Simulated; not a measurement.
A user runs the unnamed code on NaCNO (R3m, 4 atoms in the cell) and asks whether the run is sound. The aim is a self-consistent single point with DFT, PBEsol, plane waves, default PAW files made with PBE.

Cell that was meant: a = 5.4908 Å, b = 5.4908 Å, c = 5.4908 Å, α = 39.08°, β = 39.08°, γ = 39.08°.

Part of the input:

Input for the unnamed code:
```yaml
    - { symbol: N, position_ang: [-0.000000, -0.000000, 1.182096] }
    - { symbol: O, position_ang: [0.000000, -0.000001, 13.952049] }
basis:
  ecutwfc: 30
kpoints:
  mp_grid:
    grid: [7, 7, 7]
```

The program printed (abridged):

```
   [... lines left out ...]
Eigensolver: davidson
Functional: x = pbesol(κ = 0.804, μ = 0.12345679012345678), c = pbesol(β = 0.046)
WARN: davidson cushion has 2 bands at a k-point of this basis, and needs 3 to protect the highest requested band  (no smearing …
SCF iter   1: F=—  HF=-2237.847547 eV  |F-HF|=—  |Δ(HF+E_count)|=         —  Δρ=1.00e0  dr2=5.74e2  ethr=1.77e-3  ⟨swp⟩=1.0  Hψ=982  notcnv=0
all-band conjugate gradients solve this SCF's bands
   [... lines left out ...]
WARN: the bands overlap at the fill by count (12 filled at each k-point of a channel) …
SCF 1 converged in 11 iterations: F = -1736.630498 eV  dr2 = 1.72e-8
Free energy (F): -1736.630498 eV
Internal energy: -1736.630498 eV  (E = F + TS)
E sigma→0 (E₀):  -1736.630498 eV
Fermi energy:    17.148081 eV
--- Forces (eV/Å), atoms counted from 1 ---
  atom   1  Na    -0.00000000     0.00000005    -1.46301401
  atom   2  C      0.00000000    -0.00000058    17.76812593
  atom   3  N      0.00000000    -0.00000445   135.32596330
  atom   4  O     -0.00000000     0.00000499  -151.63518884
--- Stress (GPa, compression-positive) ---
    -1127.318295      -0.000000      -0.000000
       -0.000000   -1127.318295      -0.000034
       -0.000000      -0.000034     -98.254937
  P = ⅓ Tr σ = -784.2972 GPa (-7842.972 kbar)
  The stress holds no Pulay correction (an occupied level lies too near the plane-wave cutoff): it is that at fixed plane waves, as pw.x and ABINIT print it
```

Question: Can these results be used? Check the input.

Answer: The run is not sound. The fault is this: a cutoff meant in Ry typed as a bare number, read as eV. A bare number is read in the key's own unit, and eV, Ry (13.6 eV) and Ha (27.2 eV) lie far apart, so the setting ends up far from the one that was meant. To fix it, convert the value to the unit that the key expects. The run converged in 11 iterations without an error; against the sound input the free energy goes up by 232 eV/atom, the pressure goes from -1.85 to -784.3 GPa, the largest force goes from 0.568 to 151.6 eV/Å and no clean gap remains on the mesh (levels overlap or are partly filled), against 4.37 eV before. The full log also holds (shortened here): “WARN: iter 1: σ=0 fill of 12 bands saw a band overlap (occupied 16.7759 eV > unoccupied 13.4403 eV) — on an unconverged iterate often a transient of an (band_overlap_at_count)”.

An input that runs soundly differs in these lines (not the only fix; some lines may just follow from the change or write a value another way):
```diff
-  ecutwfc: 30
+  ecutwfc: 30.9 Ry
```

With that input, the run converged in 7 iterations: free energy E − TS (on the zero of these files) -2663.1096 eV; top of the valence band (on the code's own zero) 0.80 eV; gap on the k-point mesh 4.37 eV; pressure -1.85 GPa; largest force (vector length) 0.568 eV/Å (DFT, PBEsol, plane waves, default PAW files made with PBE).

On the sound input: the starting cell comes from a database of computed structures (which also holds hypothetical and non-ambient phases and stackings), without a prior relaxation at this level. The unnamed code's pressure includes its estimate of the finite-basis (Pulay) stress.
